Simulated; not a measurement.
Unnamed-code run on Cs2LiYCl6 (Fm-3m, 10 atoms in the cell): self-consistent single point

Computed with PBEsol, default PAW files made with PBE (plane waves; the unnamed code).

Input as run:

Input for the unnamed code:
```yaml
crystal:
  lattice:
    - [0.000000, 5.313830, 5.313830]
    - [5.313830, 0.000000, 5.313830]
    - [5.313830, 5.313830, 0.000000]
  atoms:
    - { symbol: Cs, position: [0.750000, 0.750000, 0.750000] }
    - { symbol: Cs, position: [0.250000, 0.250000, 0.250000] }
    - { symbol: Li, position: [0.500000, 0.500000, 0.500000] }
    - { symbol: Y, position: [0.000000, 0.000000, 0.000000] }
    - { symbol: Cl, position: [0.750320, 0.249680, 0.249680] }
    - { symbol: Cl, position: [0.249680, 0.750320, 0.750320] }
    - { symbol: Cl, position: [0.249680, 0.750320, 0.249680] }
    - { symbol: Cl, position: [0.750320, 0.249680, 0.750320] }
    - { symbol: Cl, position: [0.249680, 0.249680, 0.750320] }
    - { symbol: Cl, position: [0.750320, 0.750320, 0.249680] }
basis:
  ecutwfc: 420.0
kpoints:
  mp_grid: { grid: [3, 3, 3] }
hamiltonian:
  xc: pbesol
  pseudopotentials: { kind: paw }
scf:
  occupations: { method: gaussian, width: 0.05 }
output:
  forces: true
  eigenvalues: true
  stress: true
```

Output, abridged:

```
WARN dft: RAYON_NUM_THREADS=1 ignored (pool sized by the plan → 1); use --threads N
Pseudopotentials: kind: paw
Pseudopotential: Cs, paw, valence charge 9
Pseudopotential: Li, paw, valence charge 3
Pseudopotential: Y, paw, valence charge 11
Pseudopotential: Cl, paw, valence charge 7
Crystal: 10 atoms, lattice volume = 300.091 Å³
Basis set: ecut = 420 eV, 5961 PW (Γ), exchange–correlation on 108×108×108 points (8 copies of the dense FFT grid, shifted against one another)
Bands: 47, of which v1, the nominal top of the filled ones, is band 37 counted from 1 (36 counted from 0)
Symmetry: 48 space group operations
Space group: Fm-3m (ITA 225), of the structure as read, at distance tolerance 6.7e-5 Å
k-points: 4 of 27
PAW frozen core: Cs, regenerated for the run's functional, and the local potential with it
PAW frozen core: Y, regenerated for the run's functional, and the local potential with it
PAW frozen core: Cl, regenerated for the run's functional, and the local potential with it
Initial density: superposition of atomic densities (neutral atoms: chi_scale 0, normalization atom), corrected by the library's trained network
Initial wavefunctions: pseudopotential atomic-orbital guess
Eigensolver: davidson
Functional: x = pbesol(κ = 0.804, μ = 0.12345679012345678), c = pbesol(β = 0.046)
SCF iter   1: F=—  HF=-21555.954264 eV  |F-HF|=—  |Δ(HF+E_count)|=         —  Δρ=3.49e-3  dr2=6.12e-2  ethr=1.77e-3  ⟨swp⟩=10.8  Hψ=980  notcnv=0
all-band conjugate gradients solve this SCF's bands
preconditioner: auto → Resta (q_TF=auto, 2.161 Å⁻¹)
SCF iter   2: F=—  HF=-21555.937916 eV  |F-HF|=—  |Δ(HF+E_count)|=   1.63e-2  Δρ=1.19e-3  dr2=5.29e-3  ethr=8.27e-5  ⟨swp⟩=2.2  Hψ=310  notcnv=0  defer=6
SCF iter   3: F=—  HF=-21555.937229 eV  |F-HF|=—  |Δ(HF+E_count)|=   6.87e-4  Δρ=4.37e-4  dr2=5.26e-4  ethr=7.15e-6  ⟨swp⟩=2.0  Hψ=285  notcnv=0  defer=6
SCF iter   4: F=—  HF=-21555.937420 eV  |F-HF|=—  |Δ(HF+E_count)|=   1.91e-4  Δρ=6.84e-5  dr2=2.19e-5  ethr=7.11e-7  ⟨swp⟩=3.0  Hψ=321  notcnv=0  defer=6
SCF iter   5: F=—  HF=-21555.937361 eV  |F-HF|=—  |Δ(HF+E_count)|=   5.82e-5  Δρ=1.89e-5  dr2=1.24e-6  ethr=2.96e-8  ⟨swp⟩=2.0  Hψ=265  notcnv=0  defer=6
SCF iter   6: F=-21555.937364 eV  HF=-21555.937364 eV  |F-HF|=1.32e-7  |Δ(HF+E_count)|=   2.48e-6  Δρ=4.04e-6  dr2=8.95e-8  ethr=1.35e-10  ⟨swp⟩=12.8  Hψ=940  notcnv=0
SCF 1 converged in 6 iterations: F = -21555.937364 eV  dr2 = 8.95e-8
SCF converged after 6 iterations
Free energy (F): -21555.937364 eV
Harris-Foulkes:  -21555.937364 eV  (|F-HF|=1.32e-7)
Internal energy: -21555.937364 eV  (E = F + TS)
E sigma→0 (E₀):  -21555.937364 eV
Fermi energy:    4.457846 eV
--- Per-component energies (eV) ---
  E_band       = -474.372364
  E_kinetic    = 1573.821781
  E_local      = -2973.541924  (includes V_loc(G=0)·N_el)
  E_nonlocal   = 253.279447
  E_hartree    = 979.574980
  E_xc         = -1164.548646
  E_vxc        = -1193.657066  (∫ρ·V_xc dr)
  E_paw        = -16610.707453  (= ΣΔE_a)
  E_vpaw       = -93.428049  (= ΣTr[D̂ρ^β])
  E_aug_tail   = 0.000574  (compensation charges beyond the density's cutoff)
  E_ewald      = -3614.723806
  E_core_change = 0.907686  (= ΣΔE_core)
  E_smearing   = -0.000000  (= −TS)
  E_closure    = -0.000000  (closes the sum)
  Σ components = -21555.937364   (vs F -21555.937364, Δ=0.00e0)
--- Forces (eV/Å), atoms counted from 1 ---
  atom   1  Cs     0.00000000     0.00000000     0.00000000
  atom   2  Cs     0.00000000     0.00000000     0.00000000
  atom   3  Li     0.00000000    -0.00000000    -0.00000000
  atom   4  Y     -0.00000000     0.00000000     0.00000000
  atom   5  Cl    -0.17054755    -0.00000000     0.00000000
  atom   6  Cl     0.17054755     0.00000000     0.00000000
  atom   7  Cl     0.00000000    -0.17054755     0.00000000
  atom   8  Cl     0.00000000     0.17054755     0.00000000
  atom   9  Cl     0.00000000    -0.00000000    -0.17054755
  atom  10  Cl    -0.00000000     0.00000000     0.17054755
  max |Σ_I F_I| component: 2.89e-18 eV/Å
--- Stress (GPa, compression-positive) ---
       -1.734754       0.000000       0.000000
        0.000000      -1.734754      -0.000000
       -0.000000      -0.000000      -1.734754
  P = ⅓ Tr σ = -1.7348 GPa (-17.348 kbar)
  The stress holds the Pulay correction. Without it, at fixed plane waves, as pw.x and ABINIT print it: P = -1.7360 GPa
--- Band table (eV) ---
  k-point 0: bands = ["-41.3644", "-38.5740", "-18.6458", "-18.6458", "-18.6458", "-16.8057", "-16.7908", "-10.8850", "-10.4930", "-10.4930", "-10.4654", "-10.4654", "-10.4654", "-3.7785", "-3.7785", "-3.7785", "-3.6480", "-3.6480", "-3.6480", [...]
  k-point 1: bands = ["-41.3644", "-38.5740", "-18.6461", "-18.6458", "-18.6458", "-16.8011", "-16.7939", "-10.8125", "-10.5664", "-10.5559", "-10.5559", "-10.4037", "-10.4037", "-3.7186", "-3.7186", "-3.6520", "-3.6520", "-3.6454", "-3.5841", [...]
  k-point 2: bands = ["-41.3644", "-38.5740", "-18.6460", "-18.6458", "-18.6458", "-16.8007", "-16.7937", "-10.8066", "-10.6216", "-10.4894", "-10.4743", "-10.4743", "-10.4431", "-3.7005", "-3.7005", "-3.6225", "-3.6165", "-3.6165", "-3.6080", [...]
  k-point 3: bands = ["-41.3644", "-38.5740", "-18.6460", "-18.6460", "-18.6458", "-16.7970", "-16.7969", "-10.7450", "-10.6775", "-10.5569", "-10.4717", "-10.4631", "-10.4054", "-3.6659", "-3.6496", "-3.6372", "-3.6237", "-3.5963", "-3.5863", [...]
```

The run converged in 6 iterations.

The starting cell comes from a database of computed structures (which also holds hypothetical and non-ambient phases and stackings), without a prior relaxation at this level. The unnamed code's pressure includes its estimate of the finite-basis (Pulay) stress.
